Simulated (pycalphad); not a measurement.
CALPHAD calculation (pycalphad, COST 507 light-alloy database (1999)), 1 atm. These are 1990s assessments: newer ones move some temperatures and phases. Not assessed as a whole: an extrapolation from subsystems, which can miss ternary compounds. Phase fractions are per mole of atoms.

### Question
Give the equilibrium state of Al-0.1873Mg-18.63Fe (wt.%) at 877 °C.

### Answer
liquid, fraction 0.723, with 0.27 Mg, 9.1 Fe wt.%; AL13FE4, fraction 0.277, with no Mg, 39.5 Fe wt.%.

### Question
Give the equilibrium state of Al-0.1873Mg-18.63Fe (wt.%) at 527 °C.

### Answer
fcc, fraction 0.579, with 0.36 Mg, 0.01 Fe wt.%; AL13FE4, fraction 0.421, with no Mg, 39.1 Fe wt.%.

Database names, with the compositions (at.%) that they take in these runs: AL13FE4: Al 76 Fe 24. An entry "none" or "no" means that the model of the phase leaves that element out.
